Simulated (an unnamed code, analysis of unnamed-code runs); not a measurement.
# Moving an added hole between V sites in VP2O7 (P2_1), part 2 of 3

Question: does an added hole stay on the V atom where it is started in VP2O7 (P2_1), and if so, how high is the barrier for a hop to another V site nearby? Model: a cell of 80 host atoms.

unnamed code; plane-wave PAW DFT, PBEsol+U; relaxation of all atoms of a supercell at fixed charge in a uniform background; PAW set soft_1.

So far. Step 2 (The cell without the carrier): The largest displacement from an ideal site is 0.021 Å.

### Step 3. The hole on the first site

The nearest neighbour or neighbours of the site start displaced and the site's starting moment is changed by the carrier's spin, since a carrier doesn't trap itself in the undistorted lattice.

Input file A.relax/input.yaml:

```yaml
crystal:
  lattice:
    - [-6.69621663, 7.95124986, 6.60480157]
    - [2.93641165, -7.95124986, 6.65078217]
    - [6.69621663, 7.95124986, -6.60480157]
  atoms:
    - { symbol: V, position: [0.136999, 0.030455, 0.894374], spin: 1.0 }
    - { symbol: V, position: [0.136704, 0.530049, 0.394135], spin: 1.0 }
    - { symbol: V, position: [0.636824, 0.030443, 0.394125], spin: 1.0 }
    - { symbol: V, position: [0.636687, 0.530133, 0.893954], spin: 1.0 }
    - { symbol: V, position: [0.113945, 0.469957, 0.856825], spin: 1.0 }
    - { symbol: V, position: [0.113821, 0.969716, 0.356662], spin: 1.0 }
    - { symbol: V, position: [0.613983, 0.470063, 0.356606] }
    - { symbol: V, position: [0.61387, 0.969739, 0.856466], spin: 1.0 }
    - { symbol: P, position: [0.167819, 0.170991, 0.235947] }
    - { symbol: P, position: [0.167914, 0.671221, 0.736] }
    - { symbol: P, position: [0.667722, 0.171085, 0.735789] }
    - { symbol: P, position: [0.667778, 0.671311, 0.235854] }
    - { symbol: P, position: [0.164521, 0.449893, 0.104659] }
    - { symbol: P, position: [0.16428, 0.949853, 0.604598] }
    - { symbol: P, position: [0.664306, 0.449956, 0.604414] }
    - { symbol: P, position: [0.66413, 0.949668, 0.104269] }
    - { symbol: P, position: [0.314677, 0.328912, 0.746713] }
    - { symbol: P, position: [0.314769, 0.829072, 0.246956] }
    - { symbol: P, position: [0.814624, 0.329057, 0.246729] }
    - { symbol: P, position: [0.814815, 0.829279, 0.746884] }
    - { symbol: P, position: [0.404859, 0.050252, 0.964478] }
    - { symbol: P, position: [0.404688, 0.550039, 0.464419] }
    - { symbol: P, position: [0.90469, 0.050408, 0.464575] }
    - { symbol: P, position: [0.904595, 0.550158, 0.964634] }
    - { symbol: O, position: [0.098656, 0.475161, 0.207925] }
    - { symbol: O, position: [0.09872, 0.975827, 0.708306] }
    - { symbol: O, position: [0.598504, 0.475264, 0.707749] }
    - { symbol: O, position: [0.598318, 0.975079, 0.20763] }
    - { symbol: O, position: [0.461068, 0.476762, 0.849395] }
    - { symbol: O, position: [0.461149, 0.976963, 0.349629] }
    - { symbol: O, position: [0.961076, 0.476569, 0.349278] }
    - { symbol: O, position: [0.961236, 0.97691, 0.849621] }
    - { symbol: O, position: [0.085942, 0.260651, 0.260177] }
    - { symbol: O, position: [0.086115, 0.760972, 0.760104] }
    - { symbol: O, position: [0.585841, 0.26075, 0.759961] }
    - { symbol: O, position: [0.585896, 0.760969, 0.260073] }
    - { symbol: O, position: [0.316318, 0.341162, 0.389028] }
    - { symbol: O, position: [0.316444, 0.841334, 0.888977] }
    - { symbol: O, position: [0.81615, 0.341186, 0.889046] }
    - { symbol: O, position: [0.816246, 0.841439, 0.388976] }
    - { symbol: O, position: [0.174414, 0.077869, 0.076821] }
    - { symbol: O, position: [0.174368, 0.577648, 0.576722] }
    - { symbol: O, position: [0.674554, 0.078322, 0.576847] }
    - { symbol: O, position: [0.67442, 0.578144, 0.076757] }
    - { symbol: O, position: [0.297693, 0.158761, 0.725027] }
    - { symbol: O, position: [0.297836, 0.658985, 0.225329] }
    - { symbol: O, position: [0.797406, 0.158815, 0.224981] }
    - { symbol: O, position: [0.797618, 0.659028, 0.725149] }
    - { symbol: O, position: [0.207637, 0.308774, 0.049582] }
    - { symbol: O, position: [0.207058, 0.808347, 0.549326] }
    - { symbol: O, position: [0.707301, 0.308649, 0.549098] }
    - { symbol: O, position: [0.707216, 0.808487, 0.04906] }
    - { symbol: O, position: [0.482337, 0.024258, 0.872646] }
    - { symbol: O, position: [0.489327, 0.521343, 0.372009] }
    - { symbol: O, position: [0.982559, 0.024742, 0.373225] }
    - { symbol: O, position: [0.982483, 0.524559, 0.873329] }
    - { symbol: O, position: [0.248821, 0.422105, 0.846646] }
    - { symbol: O, position: [0.248857, 0.922185, 0.346852] }
    - { symbol: O, position: [0.741808, 0.425076, 0.347299] }
    - { symbol: O, position: [0.74914, 0.922815, 0.847029] }
    - { symbol: O, position: [0.077304, 0.3989, 0.961404] }
    - { symbol: O, position: [0.077055, 0.898876, 0.461364] }
    - { symbol: O, position: [0.579113, 0.402841, 0.455859] }
    - { symbol: O, position: [0.576973, 0.898685, 0.960989] }
    - { symbol: O, position: [0.122845, 0.023036, 0.234385] }
    - { symbol: O, position: [0.122934, 0.52363, 0.734829] }
    - { symbol: O, position: [0.622594, 0.022949, 0.734014] }
    - { symbol: O, position: [0.622222, 0.52055, 0.240609] }
    - { symbol: O, position: [0.31256, 0.101403, 0.928608] }
    - { symbol: O, position: [0.312387, 0.601159, 0.428526] }
    - { symbol: O, position: [0.812385, 0.101282, 0.428226] }
    - { symbol: O, position: [0.81231, 0.601015, 0.928251] }
    - { symbol: O, position: [0.249035, 0.239199, 0.57518] }
    - { symbol: O, position: [0.249145, 0.739302, 0.075381] }
    - { symbol: O, position: [0.748874, 0.239417, 0.075243] }
    - { symbol: O, position: [0.742361, 0.725772, 0.5641] }
    - { symbol: O, position: [0.497498, 0.205971, 0.159479] }
    - { symbol: O, position: [0.491162, 0.691448, 0.648637] }
    - { symbol: O, position: [0.99077, 0.191738, 0.648835] }
    - { symbol: O, position: [0.99065, 0.69143, 0.148904] }
total_charge: 1
basis:
  ecutwfc: 420
  xc_grid: 2
hamiltonian:
  xc: pbesol
  hubbard:
    sites: [{ species: V, l: d, u_eff: 4.0 }]
    projectors: ortho-atomic
  pseudopotentials: { kind: paw, paw: { folder: soft_1 }, xc_functional: pbe }
kpoints:
  mp_grid: { grid: [1, 1, 1] }
magnetization:
  spin_polarized: true
  initial_magnetization: 7
  spin_locking: { lock_magnetization: hard }
scf:
  occupations: { method: fermi_dirac, width: 0.01 }
  max_iter: 120
  lower_state_search: "off"
output:
  forces: true
relax:
  f_tol: 0.015
  max_steps: 70
  escape_saddle: false
checkpoint:
  write: "../A.relax.run"
  compress: false
  write_wavefunctions: true
  write_every: 100000
```

Run with:

```
$ dft run input.yaml --threads 8 --pin off --max-ram 18841MiB --backend cpu --events-out ev --progress --plain --runs-dir out
```

Numbers of over 12 decimals in the logs are rounded to 6 here.

The program printed:

```text
[...]
Crystal: 80 atoms, lattice volume = 1016.639 Å³
Basis set: ecut = 420 eV, 19829 PW (Γ), exchange–correlation on 180×150×180 points (8 copies of the dense FFT grid, shifted against one another)
Bands: 343, of which v1, the nominal top of the filled ones, is band 260 counted from 1 (259 counted from 0)
Symmetry: 1 space group operations
[...]
k-points: 1
[...]
Starting moments: Σ|m| = 7 μB on 7 of 80 sites
[...]
SCF iter   1: F=—  HF=-66378.320645 eV  |F-HF|=—  |Δ(HF+E_count)|=         —  Δρ=6.00e-2 (↑6.00e-2 ↓5.15e-2)  dr2=1.81e2  dr2_m=1.90e0  M=7.000 μB ∫|m|=12.547 μB  β_m=0.30  ethr=3.10e-3  ⟨swp⟩=6.0  Hψ=2956  notcnv=0  defer=72
[...]
SCF iter  39: F=-66346.512032 eV  HF=-66346.512032 eV  |F-HF|=2.91e-7  |Δ(HF+E_count)|=   1.13e-6  Δρ=9.75e-6 (↑9.75e-6 ↓6.43e-6)  dr2=9.57e-7  dr2_m=3.63e-7  M=7.000 μB ∫|m|=8.805 μB  ethr=1.08e-9  ⟨swp⟩=2.5  Hψ=2344  notcnv=0
SCF 1 converged in 39 iterations: F = -66346.512032 eV  dr2 = 9.57e-7
[...]
relax step   1: F+E_penalty+E_count = -66346.51203238 eV  Δ(F+E_penalty+E_count) = +0.000e0 eV  max|allowed force component| = 2.854e0 eV/Å  Δτ_max = 0.0000 Å  (39 SCF iters, dr2 threshold 5.63e-6 eV, accepted)
[...]
relax step   2: F+E_penalty+E_count = -66346.98990569 eV  Δ(F+E_penalty+E_count) = -4.779e-1 eV  max|allowed force component| = 1.613e0 eV/Å  Δτ_max = 0.0433 Å  (6 SCF iters, dr2 threshold 1.00e-4 eV, accepted)
relax step   3: F+E_penalty+E_count = -66345.89286379 eV  Δ(F+E_penalty+E_count) = +1.097e0 eV  max|allowed force component| = 3.022e0 eV/Å  Δτ_max = 0.2000 Å  (36 SCF iters, dr2 threshold 1.00e-4 eV, rejected (line search))
relax step   4: F+E_penalty+E_count = -66347.21267626 eV  Δ(F+E_penalty+E_count) = -2.228e-1 eV  max|allowed force component| = 2.001e-1 eV/Å  Δτ_max = 0.0694 Å  (36 SCF iters, accepted)
relax step   5: F+E_penalty+E_count = -66347.22205259 eV  Δ(F+E_penalty+E_count) = -9.376e-3 eV  max|allowed force component| = 1.402e-1 eV/Å  Δτ_max = 0.0143 Å  (8 SCF iters, dr2 threshold 2.50e-6 eV, accepted)
relax step   6: F+E_penalty+E_count = -66347.22815655 eV  Δ(F+E_penalty+E_count) = -6.104e-3 eV  max|allowed force component| = 9.337e-2 eV/Å  Δτ_max = 0.0161 Å  (19 SCF iters, dr2 threshold 1.23e-6 eV, accepted)
relax step   7: F+E_penalty+E_count = -66347.23087409 eV  Δ(F+E_penalty+E_count) = -2.718e-3 eV  max|allowed force component| = 5.105e-2 eV/Å  Δτ_max = 0.0090 Å  (13 SCF iters, dr2 threshold 3.87e-6 eV, accepted)
relax step   8: F+E_penalty+E_count = -66347.23279728 eV  Δ(F+E_penalty+E_count) = -1.923e-3 eV  max|allowed force component| = 4.347e-2 eV/Å  Δτ_max = 0.0093 Å  (21 SCF iters, dr2 threshold 7.79e-7 eV, accepted)
relax step   9: F+E_penalty+E_count = -66347.23419340 eV  Δ(F+E_penalty+E_count) = -1.396e-3 eV  max|allowed force component| = 5.725e-2 eV/Å  Δτ_max = 0.0163 Å  (23 SCF iters, dr2 threshold 5.65e-7 eV, accepted)
relax step  10: F+E_penalty+E_count = -66347.23539033 eV  Δ(F+E_penalty+E_count) = -1.197e-3 eV  max|allowed force component| = 6.331e-2 eV/Å  Δτ_max = 0.0105 Å  (17 SCF iters, dr2 threshold 2.38e-6 eV, accepted)
relax step  11: F+E_penalty+E_count = -66347.23663593 eV  Δ(F+E_penalty+E_count) = -1.246e-3 eV  max|allowed force component| = 4.383e-2 eV/Å  Δτ_max = 0.0101 Å  (13 SCF iters, dr2 threshold 4.01e-6 eV, accepted)
relax step  12: F+E_penalty+E_count = -66347.23761210 eV  Δ(F+E_penalty+E_count) = -9.762e-4 eV  max|allowed force component| = 3.416e-2 eV/Å  Δτ_max = 0.0082 Å  (13 SCF iters, dr2 threshold 9.20e-7 eV, accepted)
relax step  13: F+E_penalty+E_count = -66347.23822308 eV  Δ(F+E_penalty+E_count) = -6.110e-4 eV  max|allowed force component| = 3.279e-2 eV/Å  Δτ_max = 0.0078 Å  (16 SCF iters, dr2 threshold 5.59e-7 eV, accepted)
relax step  14: F+E_penalty+E_count = -66347.23869733 eV  Δ(F+E_penalty+E_count) = -4.743e-4 eV  max|allowed force component| = 2.656e-2 eV/Å  Δτ_max = 0.0089 Å  (13 SCF iters, dr2 threshold 6.53e-7 eV, accepted)
relax step  15: F+E_penalty+E_count = -66347.23892357 eV  Δ(F+E_penalty+E_count) = -2.262e-4 eV  max|allowed force component| = 1.306e-2 eV/Å  Δτ_max = 0.0046 Å  (12 SCF iters, dr2 threshold 4.63e-7 eV, accepted)
iter 1 solved again at ethr=2.69e-11 eV; its pass at ethr=3.10e-3 eV (dr2=1.40e-7 eV) is discarded
[...]
SCF iter   7: F=-66347.238926 eV  HF=-66347.238926 eV  |F-HF|=4.18e-8  |Δ(HF+E_count)|=   9.39e-7  Δρ=2.44e-6 (↑2.44e-6 ↓1.62e-6)  dr2=9.21e-8  dr2_m=9.16e-9  M=7.000 μB ∫|m|=8.818 μB  ethr=6.00e-12  ⟨swp⟩=2.0  Hψ=2548  notcnv=0
SCF 16 converged in 7 iterations: F = -66347.238926 eV  dr2 = 9.21e-8
relax step  16: F+E_penalty+E_count = -66347.23892571 eV  Δ(F+E_penalty+E_count) = -2.144e-6 eV  max|allowed force component| = 1.363e-2 eV/Å  Δτ_max = 0.0000 Å  (7 SCF iters, accepted)
NSCF: frozen V_eff on 1 k-points
[...]
SCF converged after 7 iterations
[...]
Magnetization: 7.0000 μB (263.0000 up, 256.0000 down)
Absolute magnetization: 8.8477 μB (∫|ρ↑−ρ↓|, with the PAW one-centre terms)
[...]
Per-site moments (μB) at R_I (Å): [(0.816212, 0.767708), (0.819624, 0.770827), (0.820520, 0.772385), [... 77 left out ...]
Free energy (F): -66347.238926 eV
[...]
Internal energy: -66347.238926 eV  (E = F + TS)
E sigma→0 (E₀):  -66347.238926 eV
Fermi energy:    4.111416 (↑ 4.111417, ↓ 3.996575) eV
[...]
--- Forces (eV/Å), atoms counted from 1 ---
  atom   1  V      0.00191908     0.00073454    -0.00117496
  atom   2  V     -0.00000120    -0.00156134     0.00192885
  [... 4 atoms left out ...]
  atom   7  V     -0.00257358     0.00100842     0.00153224
  atom   8  V     -0.00255158     0.00142062    -0.00255127
  [... 10 atoms left out ...]
  atom  19  P      0.00385283    -0.00099335    -0.00468726
  [... 1 atom left out ...]
  atom  21  P     -0.00170212     0.00814669    -0.00676802
  [... 31 atoms left out ...]
  atom  53  O     -0.00318051    -0.00211639     0.00227744
  [... 5 atoms left out ...]
  atom  59  O     -0.00121078     0.00128702    -0.00475508
  [... 4 atoms left out ...]
  atom  64  O      0.00105793    -0.00458576     0.00229138
  [... 3 atoms left out ...]
  atom  68  O     -0.00089248    -0.00304092    -0.00210272
  [... 6 atoms left out ...]
  atom  75  O     -0.00409206     0.00023564     0.00468146
  [... 1 atom left out ...]
  atom  77  O      0.00507261    -0.00165979    -0.00068973
  [... 3 atoms left out ...]
  max |Σ_I F_I| component: 1.56e-4 eV/Å
--- Band table (eV) ---
[...]
Occupation matrices written to <dir>
--- Relaxed structure (16 steps of the walk, 15 accepted, 0 SCFs on fresh bases) ---
  F+E_penalty+E_count = -66347.23892571 eV   max|allowed force component| = 1.363e-2 eV/Å
  atoms:
    - { symbol: V, position: [0.136915, 0.031711, 0.893840] }
    - { symbol: V, position: [0.137514, 0.530875, 0.394890] }
    [... 4 atoms left out ...]
    - { symbol: V, position: [0.613848, 0.468586, 0.354236] }
    - { symbol: V, position: [0.613258, 0.968982, 0.855486] }
    [... 10 atoms left out ...]
    - { symbol: P, position: [0.814883, 0.325535, 0.246164] }
    [... 1 atom left out ...]
    - { symbol: P, position: [0.403875, 0.050881, 0.964296] }
    [... 31 atoms left out ...]
    - { symbol: O, position: [0.483305, 0.026345, 0.875511] }
    [... 5 atoms left out ...]
    - { symbol: O, position: [0.747191, 0.418109, 0.344666] }
    [... 4 atoms left out ...]
    - { symbol: O, position: [0.577374, 0.893871, 0.957644] }
    [... 3 atoms left out ...]
    - { symbol: O, position: [0.631910, 0.536240, 0.252715] }
    [... 6 atoms left out ...]
    - { symbol: O, position: [0.749163, 0.236254, 0.074779] }
    [... 1 atom left out ...]
    - { symbol: O, position: [0.494559, 0.200435, 0.152006] }
    [... 3 atoms left out ...]
```

It took 4.8 min on 8 threads of Arm Neoverse V2, shared host; peak memory 2.4 GiB; 36 min of CPU time.

Step by step:

```csv
step,energy less that of the first step (eV),largest force component (eV/Å)
1,0.0000,2.8542
2,-0.4779,1.6132
3,0.6192,3.0221
4,-0.7006,0.2001
5,-0.7100,0.1402
6,-0.7161,0.0934
7,-0.7188,0.0511
8,-0.7208,0.0435
9,-0.7222,0.0572
10,-0.7234,0.0633
11,-0.7246,0.0438
12,-0.7256,0.0342
13,-0.7262,0.0328
14,-0.7267,0.0266
15,-0.7269,0.0131
16,-0.7269,0.0136
```

Relaxation step 3 was tried and not accepted.

The atoms that moved most (Å):

```csv
atom,dx,dy,dz,length
O68,0.062,0.049,0.088,0.119
O59,-0.074,0.077,0.007,0.107
O44,-0.003,0.087,-0.048,0.099
O27,-0.031,-0.083,-0.009,0.089
O54,0.029,-0.065,-0.030,0.078
O35,0.024,-0.017,0.056,0.063
O77,-0.047,-0.039,-0.007,0.061
O72,-0.046,-0.036,-0.012,0.060
```

The moves above count from the input, in which the site's nearest neighbours were already displaced; the distances below compare with the cell without the carrier.

Distances from V7 without and with the hole:

```csv
atom,without (Å),with (Å)
O68,1.94,1.83
O54,1.88,1.86
O63,1.93,1.86
O77,1.94,1.87
O59,1.88,1.87
O76,1.95,1.89
```

The largest changes of the moments are -0.80 μB on V7, 0.02 μB on O44 and 0.02 μB on O54. The largest part sits on the chosen site.

### Step 4. The hole on the second site

The same start is made on the second site, to get the end of the hop.

Input file B.relax/input.yaml:

```yaml
crystal:
  lattice:
    - [-6.69621663, 7.95124986, 6.60480157]
    - [2.93641165, -7.95124986, 6.65078217]
    - [6.69621663, 7.95124986, -6.60480157]
  atoms:
    - { symbol: V, position: [0.136999, 0.030455, 0.894374], spin: 1.0 }
    - { symbol: V, position: [0.136704, 0.530049, 0.394135], spin: 1.0 }
[... 16 atom lines left out ...]
    - { symbol: P, position: [0.814624, 0.329057, 0.246729] }
[... 1 atom line left out ...]
    - { symbol: P, position: [0.404859, 0.050252, 0.964478] }
[... 31 atom lines left out ...]
    - { symbol: O, position: [0.489436, 0.021516, 0.871986] }
[... 5 atom lines left out ...]
    - { symbol: O, position: [0.749194, 0.422958, 0.347102] }
[... 15 atom lines left out ...]
    - { symbol: O, position: [0.742154, 0.225587, 0.063984] }
[... 1 atom line left out ...]
    - { symbol: O, position: [0.491307, 0.19162, 0.148678] }
[... 2 atom lines left out ...]
    - { symbol: O, position: [0.99065, 0.69143, 0.148904] }
total_charge: 1
basis:
  ecutwfc: 420
  xc_grid: 2
hamiltonian:
  xc: pbesol
  hubbard:
    sites: [{ species: V, l: d, u_eff: 4.0 }]
    projectors: ortho-atomic
  pseudopotentials: { kind: paw, paw: { folder: soft_1 }, xc_functional: pbe }
kpoints:
  mp_grid: { grid: [1, 1, 1] }
magnetization:
  spin_polarized: true
  initial_magnetization: 7
  spin_locking: { lock_magnetization: hard }
scf:
  occupations: { method: fermi_dirac, width: 0.01 }
  max_iter: 120
  lower_state_search: "off"
output:
  forces: true
relax:
  f_tol: 0.015
  max_steps: 70
  escape_saddle: false
checkpoint:
  write: "../B.relax.run"
  compress: false
  write_wavefunctions: true
  write_every: 100000
```

The program printed:

```text
[...]
Crystal: 80 atoms, lattice volume = 1016.639 Å³
Basis set: ecut = 420 eV, 19829 PW (Γ), exchange–correlation on 180×150×180 points (8 copies of the dense FFT grid, shifted against one another)
Bands: 343, of which v1, the nominal top of the filled ones, is band 260 counted from 1 (259 counted from 0)
Symmetry: 1 space group operations
[...]
k-points: 1
[...]
Starting moments: Σ|m| = 7 μB on 7 of 80 sites
[...]
SCF iter   1: F=—  HF=-66378.319659 eV  |F-HF|=—  |Δ(HF+E_count)|=         —  Δρ=6.00e-2 (↑6.00e-2 ↓5.15e-2)  dr2=1.81e2  dr2_m=1.90e0  M=7.000 μB ∫|m|=12.545 μB  β_m=0.30  ethr=3.10e-3  ⟨swp⟩=6.0  Hψ=2948  notcnv=0  defer=72
[...]
F+E_penalty+E_count = -66347.23891265 eV   max|allowed force component| = 1.373e-2 eV/Å
  atoms:
    - { symbol: V, position: [0.137525, 0.030897, 0.894908] }
    - { symbol: V, position: [0.136930, 0.531728, 0.393850] }
[...]
- { symbol: V, position: [0.613264, 0.468985, 0.355496] }
    - { symbol: V, position: [0.613849, 0.968591, 0.854250] }
[...]
- { symbol: P, position: [0.814647, 0.327359, 0.245391] }
    [... 1 atom left out ...]
    - { symbol: P, position: [0.403945, 0.048087, 0.962168] }
[...]
- { symbol: O, position: [0.482917, 0.021117, 0.869998] }
[...]
- { symbol: O, position: [0.748049, 0.420647, 0.342207] }
    [... 4 atoms left out ...]
    - { symbol: O, position: [0.583093, 0.905138, 0.959425] }
    [... 3 atoms left out ...]
    - { symbol: O, position: [0.620344, 0.526882, 0.236205] }
    [... 6 atoms left out ...]
    - { symbol: O, position: [0.744854, 0.227300, 0.067925] }
    [... 1 atom left out ...]
    - { symbol: O, position: [0.492333, 0.191177, 0.146235] }
    [... 3 atoms left out ...]
[key lines of the parts left out:]
SCF converged after 9 iterations
Magnetization: 7.0000 μB (263.0000 up, 256.0000 down)
Free energy (F): -66347.238913 eV
Fermi energy:    4.111060 (↑ 4.111061, ↓ 3.996248) eV
```

Run time: 4.7 min. Hardware: 8 threads; peak memory 2.4 GiB.

Distances from V8 without and with the hole:

```csv
atom,without (Å),with (Å)
O67,1.94,1.83
O53,1.88,1.86
O64,1.93,1.86
O78,1.94,1.87
O60,1.88,1.87
O75,1.95,1.89
```

The largest changes of the moments are -0.80 μB on V8, 0.02 μB on O43 and 0.02 μB on O53. The largest part sits on the chosen site.

(Continued in part 3 of 3.)

[Logs are printed without paths, hosts, clocks, repeated set-up lines and the standing remarks that a program may print on its own settings, such as how far it seeks lower states.]

[Hosts, paths, dates, database ids (printed as entryN), source tags and the programs' standing remarks are cut or masked in the printed files.]
